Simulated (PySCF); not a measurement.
Gas-phase reaction: 3 AgH + 3 Cl2 = Ag3Cl3 + 3 HCl

Method: PySCF energies (xtb for GFN2) plus ideal-gas RRHO corrections (1 bar). † marks an energy on the PBE0/def2-TZVP geometry and frequencies; other levels use their own. CCSD(T) freezes the core. All species are closed-shell singlets. Ag: scalar-relativistic def2 core potential, no spin-orbit coupling. CCSD(T) isn't extrapolated to the basis-set limit. The harmonic model lacks anharmonicity and excited electronic states, which grow with temperature; levels with a mode under 35 cm⁻¹ are left out. Soft modes under 120 cm⁻¹ make the harmonic entropy rough for Ag3Cl3. Warning, large T1 diagnostic: AgH (CCSD(T)/def2-SVP†).

ΔH° and ΔS° at 298 K: BLYP/def2-TZVP† -1047 kJ, -270 J/K; CCSD(T)/def2-SVP† -1371 kJ, -270 J/K; GFN2-xTB -602 kJ, -263 J/K.

Task: With the heat capacities included, give log10 K (1 bar) at 600, 800, 1000, 1200, 1800 K from BLYP/def2-TZVP†, CCSD(T)/def2-SVP†, GFN2-xTB.

Result: 
| T (K) | BLYP/def2-TZVP† | CCSD(T)/def2-SVP† | GFN2-xTB |
|---|---|---|---|
| 600 | 77.3 | 105.5 | 38.9 |
| 800 | 54.7 | 75.8 | 26.0 |
| 1000 | 41.1 | 58.0 | 18.2 |
| 1200 | 32.1 | 46.2 | 13.1 |
| 1800 | 17.2 | 26.6 | 4.6 |
